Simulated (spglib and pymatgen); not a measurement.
Space group P2/c (No. 13); a = 8.369 Å, b = 4.934 Å, c = 6.979 Å, α = 90.00°, β = 101.72°, γ = 90.00°

```json
[
 {"atom": "K", "site": "2f", "symmetry": "2", "x": "0.5000", "y": "0.6015", "z": "0.2500"},
 {"atom": "V", "site": "4g", "symmetry": "1", "x": "0.1733", "y": "0.0025", "z": "0.8766"},
 {"atom": "Cr", "site": "2c", "symmetry": "-1", "x": "0.0000", "y": "0.5000", "z": "0.0000"},
 {"atom": "O", "site": "4g", "symmetry": "1", "x": "0.2096", "y": "0.6776", "z": "0.4810"},
 {"atom": "O", "site": "4g", "symmetry": "1", "x": "0.3543", "y": "0.1293", "z": "0.3827"},
 {"atom": "O", "site": "4g", "symmetry": "1", "x": "0.1151", "y": "0.1586", "z": "0.6129"},
 {"atom": "O", "site": "2e", "symmetry": "2", "x": "0.0000", "y": "0.2837", "z": "0.2500"}
]
```

**Question.** List all atoms of the conventional cell.

**Answer.** 22 atoms, in fractional coordinates:

```csv
atom,x,y,z
K,0.5000,0.3985,0.7500
K,0.5000,0.6015,0.2500
V,0.1733,0.0025,0.8766
V,0.1733,0.9975,0.3766
V,0.8267,0.0025,0.6234
V,0.8267,0.9975,0.1234
Cr,0.0000,0.5000,0.0000
Cr,0.0000,0.5000,0.5000
O,0.2096,0.3224,0.9810
O,0.2096,0.6776,0.4810
O,0.7904,0.3224,0.5190
O,0.7904,0.6776,0.0190
O,0.3543,0.1293,0.3827
O,0.3543,0.8707,0.8827
O,0.6457,0.1293,0.1173
O,0.6457,0.8707,0.6173
O,0.1151,0.1586,0.6129
O,0.1151,0.8414,0.1129
O,0.8849,0.1586,0.8871
O,0.8849,0.8414,0.3871
O,0.0000,0.2837,0.2500
O,0.0000,0.7163,0.7500
```

The structure is the DFT-relaxed one (GGA, GGA+U or r2SCAN) of Materials Project entry mp-557215. Worked out with spglib and pymatgen to 0.01 Å.
